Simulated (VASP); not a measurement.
# A VASP study of MgZnTe2 (revTPSS + D4): structure first, properties next, part 3 of 4

Wanted: the relaxed cell of MgZnTe2 and its properties. The cell is invented: it takes the structure of COD entry 9008673, MgSe (space group 225 there), with some of its atoms replaced by other elements, volume scaled by an estimate. It may not be a known or stable phase. The atoms of the start are displaced at random from the sites of a R-3m cell.

VASP 6.6.1; revTPSS with D4; plane waves and PAW (Te, Zn, Mg); invented cell.

Still holding for the runs below: The k-mesh is coarse for a metal.

So far. Step 2 (Rough relaxation of the start cell): It ends with a largest force of 0.025 eV/Å and a pressure of -0.14 GPa. Step 3 (Relaxing cell and atoms (revTPSS + D4)): It ends with a largest force of 0.009 eV/Å and a pressure of -0.04 GPa.

## (4) Density, ELF and potential (revTPSS + D4)

The relaxed cell gets a fresh self-consistent run, on a basis set for its own volume, to fix the density and to check the remaining stress.

Input file INCAR:

```
SYSTEM = MgZnTe2
PREC = Accurate
ENCUT = 400
EDIFF = 1E-06
NELM = 100
ISMEAR = -1
SIGMA = 0.05
LREAL = .FALSE.
ALGO = Normal
METAGGA = RTPSS
IVDW = 13
VDW_S6 = 1
VDW_S8 = 1.53089454
VDW_A1 = 0.44880597
VDW_A2 = 4.64042317
LASPH = .TRUE.
NBANDS = 19
LORBIT = 11
LWAVE = .FALSE.
LCHARG = .TRUE.
ISIF = 2
LELF = .TRUE.
LVHAR = .TRUE.
```

Input file POSCAR:

```
MgZnTe2
1.0
    3.4793114200     -2.0103983400      0.0000000000
    3.4793114200      2.0103983400      0.0000000000
   -2.3195011200      0.0000000000      6.6344103500
Te Zn Mg
2 1 1
Direct
    0.7476911280      0.7476911280      0.2395633050
    0.2540974420      0.2540974420      0.7625652770
    0.0007184720      0.0007184720      0.0011690340
    0.5013024380      0.5013024380      0.5010953840
```

Input file KPOINTS:

```
Automatic mesh
0
Gamma
7 7 4
0 0 0
```

The projector-augmented-wave data sets are Te, Zn and Mg (PBE family, release 64).

The cell reached was symmetrised within 0.01 Å before this step, which raises the operations from 1 to 2, which the run then keeps.

Started as:

```bash
> mpirun -np 2 vasp_std
```

What it wrote:

```text
[banner, memory and clock lines left out]
running    2 mpi-ranks, on    1 nodes
 distrk:  each k-point on    2 cores,    1 groups
 distr:  one band on    1 cores,    2 groups

 POSCAR found type information on POSCAR TeZnMg
 POSCAR found :  3 types and       4 ions
 [... a notice as in an earlier step ...]

 LDA part: xc-table for (None), standard interpolation
|                                                                             |
|           W    W    AA    RRRRR   N    N  II  N    N   GGGG   !!!           |
|           W    W   A  A   R    R  NN   N  II  NN   N  G    G  !!!           |
|           W    W  A    A  R    R  N N  N  II  N N  N  G       !!!           |
|           W WW W  AAAAAA  RRRRR   N  N N  II  N  N N  G  GGG   !            |
|           WW  WW  A    A  R   R   N   NN  II  N   NN  G    G                |
|           W    W  A    A  R    R  N    N  II  N    N   GGGG   !!!           |
|                                                                             |
|     The number of bands has been changed from the values supplied in        |
|     The orbitals not found in the WAVECAR file will be initialized with     |
|     random numbers, which is usually adequate. For correlated               |
|     calculations, however, you should redo the groundstate calculation.     |
|     I found NBANDS = 19. Now, NBANDS = 20.                                  |
|                                                                             |

 POSCAR, INCAR and KPOINTS ok, starting setup
 FFT: planning ... GRIDC
 FFT: planning ... GRID_SOFT
 FFT: planning ... GRID
 WAVECAR not read
 entering main loop
       N       E                     dE             d eps       ncg     rms          rms(c)
DAV:   1     0.168639367930E+03    0.16864E+03   -0.10423E+04  2400   0.115E+03
DAV:   2     0.421751689381E+02   -0.12646E+03   -0.12197E+03  2604   0.266E+02
DAV:   3     0.305881510206E+02   -0.11587E+02   -0.11276E+02  3088   0.890E+01
DAV:   4     0.303029059605E+02   -0.28525E+00   -0.28450E+00  3104   0.130E+01
DAV:   5     0.302963323352E+02   -0.65736E-02   -0.65726E-02  3308   0.201E+00    0.766E+00
DAV:   6     0.316115838878E+02    0.13153E+01   -0.12234E+01  2412   0.490E+01    0.409E+00
DAV:   7     0.316386203820E+02    0.27036E-01   -0.89877E-01  2908   0.720E+00    0.266E+00
DAV:   8     0.316293058821E+02   -0.93145E-02   -0.14588E-01  2736   0.267E+00    0.132E+00
DAV:   9     0.316311143823E+02    0.18085E-02   -0.10484E-02  2788   0.792E-01    0.665E-01
DAV:  10     0.316303164747E+02   -0.79791E-03   -0.17690E-02  3112   0.118E+00    0.275E-01
DAV:  11     0.316317673152E+02    0.14508E-02   -0.31680E-03  2800   0.574E-01    0.108E-01
DAV:  12     0.316318502699E+02    0.82955E-04   -0.58489E-04  2856   0.172E-01    0.317E-02
DAV:  13     0.316318375344E+02   -0.12735E-04   -0.67258E-05  2988   0.696E-02    0.206E-02
DAV:  14     0.316318361787E+02   -0.13557E-05   -0.21170E-06  2636   0.110E-02    0.160E-02
DAV:  15     0.316318356911E+02   -0.48764E-06   -0.96208E-07  1600   0.671E-03
   1 F= 0.29907517E+02 E0= 0.29911031E+02  d E =-.702735E-02
```

Elapsed: 1.9 min, on 2 MPI ranks of Intel Xeon Platinum 8488C (Sapphire Rapids), shared host; peak memory 0.4 GiB; 3.8 min of CPU time.

Parts of OUTCAR (step 4):

```text
  LATTYP: Found a base centered monoclinic cell.
 ALAT       =     6.9586228400
 B/A-ratio  =     0.5778150034
 C/A-ratio  =     1.0099975814
 COS(beta)  =    -0.3300281269

 Subroutine GETGRP returns: Found  2 space group operations
 (whereof  2 operations were pure point group operations)

The static configuration has the point symmetry C_1h.

 Found     60 irreducible k-points:

   k-points           NKPTS =     60   k-points in BZ     NKDIM =     60   number of bands    NBANDS=     20

   dimension x,y,z NGX =    28 NGY =   28 NGZ =   48
   dimension x,y,z NGXF=    56 NGYF=   56 NGZF=   96

   ENCUT  =  400.0 eV  29.40 Ry    5.42 a.u.   6.55  6.55 11.46*2*pi/ulx,y,z

   NELECT =      26.0000    total number of electrons

 E-fermi :   5.5606

 k-point     1 :       0.0000    0.0000    0.0000
  band No.  band energies     occupation
    ...
      9       5.2107      1.99817
     10       5.2183      1.99787
     11       5.3024      1.98863
     12       5.3873      1.93940
     13       5.3902      1.93594
     14       7.5975      0.00000
     15       8.7163      0.00000
     16       9.6862      0.00000
     17       9.7036      0.00000
     18      11.4069      0.00000
    ...

 k-point     2 :       0.1429    0.0000    0.0000
  band No.  band energies     occupation
    ...
      9       3.6694      2.00000
     10       4.0982      2.00000
     11       4.7699      2.00000
     12       5.1651      1.99927
     13       5.1850      1.99891
     14       8.1625      0.00000
     15       9.1310      0.00000
     16      10.2681      0.00000
     17      10.3703      0.00000
     18      11.1417      0.00000
    ...

  DFT-D4 for vdW energy calculation

  Edisp (eV):   -1.72432

  Total      -0.12643     0.04771     0.01776     0.00000     0.00000     0.03468
  in kB      -2.18251     0.82358     0.30658     0.00000     0.00000     0.59872
  external pressure =       -0.35 kB  Pullay stress =        0.00 kB

  energy-cutoff  :      400.00
  volume of cell :       92.81
      direct lattice vectors                 reciprocal lattice vectors
     3.479311420 -2.010398340  0.000000000     0.143706596 -0.248706930  0.050242236
     3.479311420  2.010398340  0.000000000     0.143706596  0.248706930  0.050242236
    -2.319501120  0.000000000  6.634410350     0.000000000  0.000000000  0.150729296

 POSITION                                       TOTAL-FORCE (eV/Angst)
 -----------------------------------------------------------------------------------
      4.64723      0.00000      1.58936        -0.001669      0.000000      0.002028
     -0.00060      0.00000      5.05917         0.006225      0.000000     -0.000550
      0.00229      0.00000      0.00776         0.004635      0.000000     -0.001872
      2.32608      0.00000      3.32447        -0.009191      0.000000      0.000394
 -----------------------------------------------------------------------------------
    total drift:                                0.000479      0.000000      0.000501

  FREE ENERGIE OF THE ION-ELECTRON SYSTEM (eV)
  ---------------------------------------------------
  free  energy   TOTEN  =        29.9075171820 eV

  energy  without entropy=       29.9145445336  energy(sigma->0) =       29.91103086

 total charge
# of ion       s       p       d       tot
------------------------------------------
    1        1.347   2.113   0.027   3.487
    2        1.347   2.113   0.027   3.487
    3        0.501   0.363   9.818  10.682
    4        0.160   0.122   0.029   0.311
--------------------------------------------------
tot          3.354   4.712   9.901  17.968

[... 7 further parts left out ...]
```

Numbers from this step:

* SCF cycles: 15
* bands: 20
* irreducible k-points: 60
* symmetry operations: 2
* free energy (TOTEN): 29.91 eV
* Fermi energy: 5.561 eV
* pressure: -0.03508 GPa

Valence electrons inside each PAW sphere by angular momentum. Sphere charges, by row:

```tsv
atom	s (e)	p (e)	d (e)	tot (e)
Te1	1.347	2.113	0.027	3.487
Te2	1.347	2.113	0.027	3.487
Zn3	0.501	0.363	9.818	10.68
Mg4	0.16	0.122	0.029	0.311
```

ELF in the ac plane at fractional y = 0.001, with atoms of Zn within 0.2 Å of it. It is the smooth field of the valence electrons, not physical close to the nuclei.

Ten even steps from '0' (0.01) to '9' (0.87), each cell a mean:
```
00112222221100
01224455431210
22257888752221
12578999863211
24799999874211
36899999873111
47999999863101
57999999751001
47999998631001
36899986310001
23677642111111
12343321122221
11111112466643
21000135788875
31001368999986
31002589999987
31014789999986
21115799999986
21125799999974
11125799999853
12213678887521
11122456654221
00121222222210
00121111121200
```
Columns run along a (4.0 Å), rows up along c (7.0 Å). Atoms in or near the plane, at fractional coordinates: Zn at (0.00, 0.00).

Valence density in the ac plane at fractional y = 0.001, with atoms of Zn within 0.2 Å of it. It is the smooth field of the valence electrons, not physical close to the nuclei.

Values in e/Å³, 24 rows by 14 columns, each cell a mean:
```
13  7  1  0  0  0  0  0  0  0  0  1  6 12
 5  2  0  0  0  0  0  0  0  0  0  1  3  5
 1  0  0  0  0  0  0  0  0  0  0  0  1  1
 0  0  0  0  0  0  0  0  0  0  0  0  0  0
 0  0  0  0  0  0  0  0  0  0  0  0  0  0
 0  0  0  0  1  1  1  0  0  0  0  0  0  0
 0  0  0  0  1  1  1  0  0  0  0  0  0  0
 0  0  0  0  1  1  0  0  0  0  0  0  0  0
 0  0  0  0  0  0  0  0  0  0  0  0  0  0
 0  0  0  0  0  0  0  0  0  0  0  0  0  0
 0  0  0  0  0  0  0  0  0  0  0  0  0  0
 0  0  0  0  0  0  0  0  0  0  0  0  0  0
 0  0  0  0  0  0  0  0  0  0  0  0  0  0
 0  0  0  0  0  0  0  0  0  0  0  0  0  0
 0  0  0  0  0  0  0  0  0  0  0  0  0  0
 0  0  0  0  0  0  0  0  0  0  0  0  0  0
 0  0  0  0  0  0  0  0  1  1  1  0  0  0
 0  0  0  0  0  0  0  0  1  1  0  0  0  0
 0  0  0  0  0  0  0  0  0  0  0  0  0  0
 0  0  0  0  0  0  0  0  0  0  0  0  0  0
 1  1  0  0  0  0  0  0  0  0  0  0  0  0
 3  3  1  0  0  0  0  0  0  0  0  0  0  1
12 10  3  1  0  0  0  0  0  0  0  0  2  7
18 12  3  1  0  0  0  0  0  0  0  1  5 13
```
Columns run along a (4.0 Å), rows up along c (7.0 Å). Atoms in or near the plane, at fractional coordinates: Zn at (0.00, 0.00).

Electrostatic potential energy in the ac plane at fractional y = 0.001, with atoms of Zn within 0.2 Å of it. With pseudopotentials it is smooth inside the atoms' cores, unlike the true potential.

Values in eV, 24 rows by 14 columns, each cell a mean:
```
 -8  -9 -11  -6   0   2   3   3   2   1  -4 -11  -9  -8
-10 -11  -8  -2   1   1   2   2   1   0  -4 -10 -11  -9
 -9  -6  -2   0  -1  -2  -2  -2   0   0  -2  -5 -10 -11
 -2  -1   0  -1  -4  -6  -7  -5  -2   0   0  -1  -3  -3
  1   1  -1  -5 -14 -20 -19 -11  -3   0   1   2   1   1
  2   1  -3  -9 -23 -25 -24 -14  -3   0   2   3   3   3
  2   0  -4 -12 -25 -25 -21  -9  -2   1   3   3   4   3
  2   0  -4  -9 -18 -18 -10  -4   0   2   3   4   4   3
  2   1  -2  -4  -6  -5  -3   0   2   3   4   4   4   3
  3   2   0  -1  -2  -1   0   2   3   3   3   3   3   3
  3   2   2   1   1   1   2   3   3   3   3   3   3   3
  3   3   2   2   2   2   3   3   3   3   3   3   3   3
  3   3   3   3   3   3   3   3   2   2   1   2   2   3
  3   3   3   3   3   3   3   2   1   0  -1   0   1   2
  3   3   4   4   3   3   1   0  -3  -5  -5  -3   0   1
  3   3   4   4   3   2   0  -3  -9 -13 -11  -6  -2   1
  3   3   4   3   3   1  -3 -10 -23 -25 -21 -10  -2   1
  3   3   3   3   2   0  -5 -16 -25 -25 -21  -9  -2   1
  2   2   2   2   1  -1  -6 -15 -23 -22 -12  -4   0   1
 -1  -1  -1   0   0  -1  -4  -8 -11  -9  -4  -2   0   0
 -9  -9  -7  -4  -1   0  -1  -2  -3  -2  -1   0  -2  -5
-11 -11 -11  -8  -1   0   1   1   1   1   0  -2  -8 -11
 -8  -8 -11 -10  -2   1   2   3   2   2  -1  -7 -11  -9
 -7  -8 -10  -9  -1   2   3   3   3   1  -3 -10 -10  -8
```
Columns run along a (4.0 Å; values clipped at the 3rd and 97th percentile), rows up along c (7.0 Å). Atoms in or near the plane, at fractional coordinates: Zn at (0.00, 0.00).

The pressure is -0.04 GPa and the largest force 0.009 eV/Å.

## (5) Band structure (revTPSS + D4)

Levels along the symmetry lines show where the bands peak and cross; KPOINTS_OPT computes them in the converged potential.

INCAR, as its differences from that of step 4:

```diff
@@ -16,8 +16,6 @@
 LASPH = .TRUE.
-NBANDS = 19
+NBANDS = 27
 LORBIT = 11
 LWAVE = .FALSE.
-LCHARG = .TRUE.
-ISIF = 2
-LELF = .TRUE.
-LVHAR = .TRUE.
+LCHARG = .FALSE.
+KPAR = 2
```

POSCAR is that of step 4.

KPOINTS is that of step 4.

Input file KPOINTS_OPT:

```
Line mode
16
Line-mode
Reciprocal
  0.00000000   0.00000000   0.00000000 GAMMA
 -0.50000000  -0.50000000   0.00000000 Y

 -0.50000000  -0.50000000   0.00000000 Y
 -0.53055955  -0.53055955   0.18704507 F

 -0.53055955  -0.53055955   0.18704507 F
 -0.50000000  -0.50000000   0.50000000 L

 -0.50000000  -0.50000000   0.50000000 L
 -0.68693777  -0.31306223   0.50000000 I

 -0.31306223   0.31306223   0.50000000 I1
  0.00000000   0.00000000   0.50000000 Z

  0.00000000   0.00000000   0.50000000 Z
 -0.46944045  -0.46944045   0.81295493 F1

 -0.50000000  -0.50000000   0.00000000 Y
 -0.65633006  -0.34366994   0.00000000 X1

 -0.34366994   0.34366994   0.00000000 X
  0.00000000   0.00000000   0.00000000 GAMMA

  0.00000000   0.00000000   0.00000000 GAMMA
 -0.50000000   0.00000000   0.00000000 N

 -0.50000000   0.00000000   0.50000000 M
  0.00000000   0.00000000   0.00000000 GAMMA
```

Started as:

```bash
> mpirun -np 2 vasp_std
```

What it wrote:

```text
[... set-up lines as in an earlier step ...]
 entering main loop
       N       E                     dE             d eps       ncg     rms          rms(c)
DAV:   1     0.174946914577E+03    0.17495E+03   -0.98143E+03  3248   0.853E+02
DAV:   2     0.442826122227E+02   -0.13066E+03   -0.12213E+03  3545   0.219E+02
DAV:   3     0.306684150600E+02   -0.13614E+02   -0.13346E+02  4267   0.771E+01
DAV:   4     0.303060441865E+02   -0.36237E+00   -0.36156E+00  4058   0.117E+01
DAV:   5     0.302964159549E+02   -0.96282E-02   -0.96273E-02  4588   0.201E+00    0.765E+00
DAV:   6     0.316062112146E+02    0.13098E+01   -0.11185E+01  3273   0.363E+01    0.432E+00
DAV:   7     0.316377556789E+02    0.31544E-01   -0.75836E-01  3993   0.523E+00    0.245E+00
DAV:   8     0.316299216915E+02   -0.78340E-02   -0.11396E-01  3546   0.186E+00    0.117E+00
DAV:   9     0.316307748135E+02    0.85312E-03   -0.69415E-03  3840   0.470E-01    0.631E-01
DAV:  10     0.316310345674E+02    0.25975E-03   -0.93317E-03  3865   0.659E-01    0.129E-01
DAV:  11     0.316318130919E+02    0.77852E-03   -0.16168E-03  3617   0.363E-01    0.797E-02
DAV:  12     0.316318449573E+02    0.31865E-04   -0.30179E-04  3620   0.908E-02    0.339E-02
DAV:  13     0.316318361253E+02   -0.88320E-05   -0.38415E-05  3838   0.460E-02    0.185E-02
DAV:  14     0.316318358182E+02   -0.30708E-06   -0.59382E-07  2710   0.733E-03
   1 F= 0.29907517E+02 E0= 0.29911031E+02  d E =-.702738E-02
 Start KPOINTS_OPT (optional k-point list driver)
k-point batch [1-60\160]
       N       E                     dE             ncg
DAV:   1     0.768802067740E+04   -0.29550E+05     3240
DAV:   2     0.294486443852E+03   -0.73935E+04     3484
DAV:   3    -0.314899728378E+03   -0.60939E+03     4144
DAV:   4    -0.326307181145E+03   -0.11407E+02     3834
DAV:   5    -0.326522469827E+03   -0.21529E+00     4056
DAV:   6    -0.326529416641E+03   -0.69468E-02     3984
DAV:   7    -0.326529697368E+03   -0.28073E-03     4051
DAV:   8    -0.326529709858E+03   -0.12490E-04     3536
DAV:   9    -0.326529710467E+03   -0.60962E-06     2744
[...]
k-point batch [121-160\160]
       N       E                     dE             ncg
DAV:   1     0.198348161897E+05   -0.66430E+04     2160
DAV:   2     0.147740412349E+05   -0.50608E+04     2285
DAV:   3     0.143089887644E+05   -0.46505E+03     2688
DAV:   4     0.142991183014E+05   -0.98705E+01     2471
DAV:   5     0.142989612805E+05   -0.15702E+00     2562
DAV:   6     0.142989566113E+05   -0.46692E-02     2513
DAV:   7     0.142989564291E+05   -0.18221E-03     2591
DAV:   8     0.142989564210E+05   -0.80860E-05     2309
DAV:   9     0.142989564206E+05   -0.36031E-06     1484
```

Elapsed: 4.4 min, on 2 MPI ranks; peak memory 0.59 GiB.

Parts of OUTCAR (step 5):

```text
   k-points           NKPTS =     60   k-points in BZ     NKDIM =     60   number of bands    NBANDS=     27

   NELECT =      26.0000    total number of electrons

 E-fermi :   5.5605

 k-point     1 :       0.0000    0.0000    0.0000
  band No.  band energies     occupation
    ...
      9       5.2106      1.99817
     10       5.2182      1.99787
     11       5.3023      1.98864
     12       5.3872      1.93940
     13       5.3901      1.93594
     14       7.5975      0.00000
     15       8.7162      0.00000
     16       9.6862      0.00000
     17       9.7036      0.00000
     18      11.4069      0.00000
    ...

  DFT-D4 for vdW energy calculation

  Edisp (eV):   -1.72432

  Total      -0.13170     0.04238     0.01166     0.00000     0.00000     0.03463
  in kB      -2.27350     0.73154     0.20122     0.00000     0.00000     0.59783
  external pressure =       -0.45 kB  Pullay stress =        0.00 kB

 POSITION                                       TOTAL-FORCE (eV/Angst)
 -----------------------------------------------------------------------------------
      4.64723      0.00000      1.58936        -0.001675      0.000000      0.001321
     -0.00060      0.00000      5.05917         0.006229      0.000000      0.000162
      0.00229      0.00000      0.00776         0.004638      0.000000     -0.001877
      2.32608      0.00000      3.32447        -0.009192      0.000000      0.000394
 -----------------------------------------------------------------------------------
    total drift:                                0.000480      0.000000      0.000497

  FREE ENERGIE OF THE ION-ELECTRON SYSTEM (eV)
  ---------------------------------------------------
  free  energy   TOTEN  =        29.9075173091 eV

  energy  without entropy=       29.9145446866  energy(sigma->0) =       29.91103100

[... 8 parts as in an earlier step ...]

[... 8 further parts left out ...]
```

Within 0.02 Å the cell has space group R-3m; at a tight tolerance a small distortion makes it Cm. Spin-orbit coupling is off here; with elements this heavy it splits and shifts levels by tenths of an eV or more.

Numbers from this step:

```yaml
scf_cycles: 14
bands: 27
pressure: -0.04469 GPa
```

Electronic bands along the path, in eV, zero at the Fermi level; # counts the bands kept:

```tsv
point	#8	#9	#10	#11	#12	#13	#14	#15
Γ	-0.34	-0.26	-0.17	-0.17	2.04	3.16	4.13	4.14
0.47 of the way	-2.60	-1.53	-0.36	-0.25	1.60	3.52	5.22	5.30
Y	-2.45	-2.40	-0.66	-0.43	-0.39	3.01	3.07	4.04
0.53 of the way	-2.52	-2.37	-0.67	-0.52	-0.45	3.07	3.27	3.84
F	-2.64	-2.31	-1.11	-0.57	-0.27	3.21	3.29	3.92
0.53 of the way	-3.14	-2.10	-2.03	-1.00	0.58	2.46	4.13	5.12
L	-3.09	-2.52	-1.95	-1.22	1.00	2.05	5.09	5.60
0.47 of the way	-3.36	-3.34	-2.10	-2.06	2.18	3.50	4.57	4.88
I	-3.75	-3.45	-1.81	-1.64	1.34	2.41	5.60	5.65
jump to I1	-3.75	-3.45	-1.81	-1.64	1.34	2.41	5.60	5.65
0.47 of the way	-2.37	-2.06	-1.35	-1.22	1.76	2.69	4.86	4.92
Z	-0.48	-0.47	-0.10	-0.09	3.34	3.55	4.79	4.81
0.53 of the way	-2.21	-1.79	-1.67	-0.19	1.29	3.84	3.98	4.77
F1	-2.64	-2.31	-1.11	-0.57	-0.27	3.21	3.29	3.92
jump to Y	-2.45	-2.40	-0.66	-0.43	-0.39	3.01	3.07	4.04
0.53 of the way	-3.65	-2.28	-1.61	-0.93	0.37	3.22	3.77	4.14
X1	-4.23	-3.24	-2.07	-1.53	1.27	3.08	4.38	6.32
jump to X	-4.23	-3.24	-2.07	-1.53	1.27	3.08	4.38	6.32
0.47 of the way	-3.58	-2.47	-2.00	-0.10	2.66	4.28	4.68	4.95
Γ	-0.34	-0.26	-0.17	-0.17	2.04	3.16	4.13	4.14
0.47 of the way	-2.65	-1.23	-0.68	-0.67	1.96	3.82	4.84	5.29
N	-3.08	-2.54	-1.94	-1.22	1.01	2.05	5.07	5.62
jump to M	-2.45	-2.39	-0.67	-0.42	-0.39	3.01	3.08	4.05
0.53 of the way	-2.60	-1.52	-0.36	-0.24	1.60	3.52	5.21	5.31
Γ	-0.34	-0.26	-0.17	-0.17	2.04	3.16	4.13	4.14
```

Of the projections kept (Te, Zn, Mg), the largest for each band there; the rest of the weight can lie on other orbitals:

```tsv
point	#8	#9	#10	#11	#12	#13	#14	#15
Γ	Te 0.90	Te 0.91	Te 0.90	Te 0.90	Te 0.48	Te 0.67	Zn 0.51	Zn 0.50
Y	Te 0.84	Te 0.84	Zn 0.53	Te 0.88	Te 0.90	Te 0.62	Te 0.69	Zn 0.46
F	Te 0.79	Te 0.84	Te 0.85	Te 0.89	Zn 0.51	Te 0.63	Te 0.41	Te 0.64
L	Te 0.81	Te 0.75	Te 0.83	Te 0.86	Zn 0.56	Mg 0.40	Te 0.78	Te 0.80
I	Te 0.74	Te 0.77	Te 0.81	Te 0.82	Zn 0.51	Te 0.41	Te 0.61	Te 0.56
I1	Te 0.74	Te 0.77	Te 0.81	Te 0.82	Zn 0.51	Te 0.41	Te 0.61	Te 0.56
```

There is no gap at this level.

(Continued in part 4 of 4.)

[Lines on the potential files, build, host, timing and source positions are cut from VASP's logs without a mark.]

[Logs are printed without paths, hosts, clocks, repeated set-up lines and the standing remarks that a program may print on its own settings, such as how far it seeks lower states.]

[Hosts, paths, dates, database ids (printed as entryN), source tags and the programs' standing remarks are cut or masked in the printed files.]

[A measured line is paired with the nearest computed mode of its activity, which favours agreement.]

[In band tables of VASP the shares of atoms and orbitals are scaled to a sum of 1 inside the atoms' spheres.]
